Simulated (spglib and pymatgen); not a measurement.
**HfSb4Mo structure problem**

```cif
data_Hf2Mo2Sb8
_chemical_formula_sum 'Hf2 Sb8 Mo2'
_space_group_name_H-M_alt 'Cm'
_space_group_IT_number 8
_space_group_name_Hall 'C -2y'
_cell_length_a 10.31821
_cell_length_b 3.66689
_cell_length_c 8.43463
_cell_angle_alpha 90.000
_cell_angle_beta 119.711
_cell_angle_gamma 90.000
loop_
_space_group_symop_operation_xyz
  'x, y, z'
  'x, -y, z'
  'x+1/2, y+1/2, z'
  'x+1/2, -y+1/2, z'
loop_
_atom_site_label
_atom_site_type_symbol
_atom_site_symmetry_multiplicity
_atom_site_Wyckoff_symbol
_atom_site_fract_x
_atom_site_fract_y
_atom_site_fract_z
_atom_site_occupancy
Hf1 Hf 2 a 0.15139 0.00000 0.19076 1
Sb1 Sb 2 a 0.35895 0.50000 0.47690 1
Sb2 Sb 2 a 0.15648 0.00000 0.54617 1
Sb3 Sb 2 a 0.39566 0.00000 0.09418 1
Sb4 Sb 2 a 0.09104 0.50000 0.88389 1
Mo1 Mo 2 a 0.34752 0.50000 0.80810 1
```

Q: Compute the powder pattern for Cu Kα radiation (λ = 1.54184 Å).

A: Simulated powder pattern, Cu Kα, λ = 1.54184 Å (kinematic, ideal powder, no thermal factors, no anomalous dispersion; the 30 strongest lines at most, above 1 %, up to 2θ = 90°):

```
2θ (°)  I/Imax (%)       hkl
------  ----------  --------
17.34           22  (-2 0 1)
26.26           11     (110)
31.05          100     (111)
31.88           26  (-2 0 3)
32.42           43  (-1 1 2)
35.10           23  (-4 0 2)
35.63           10  (-4 0 1)
35.90           40  (-3 1 1)
36.81           36     (003)
37.11           26  (-3 1 2)
38.81           22  (-4 0 3)
38.89           40     (310)
39.44           35     (112)
40.25           36     (400)
41.30           14  (-1 1 3)
42.22           48  (-3 1 3)
43.11          8.9  (-2 0 4)
49.73           31     (020)
50.67           16     (203)
60.29          8.3  (-2 2 3)
62.32          8.5  (-4 2 2)
63.44           15     (023)
64.55          8.2     (511)
64.81          9.7  (-4 2 3)
65.82           17     (420)
68.66           22  (-7 1 3)
73.58           13  (-5 1 6)
73.73           10     (223)
75.32          8.3     (115)
79.26          9.1     (710)
```

Structure: Materials Project mp-1224358, relaxed with DFT. By spglib and pymatgen, symprec 0.01 Å.
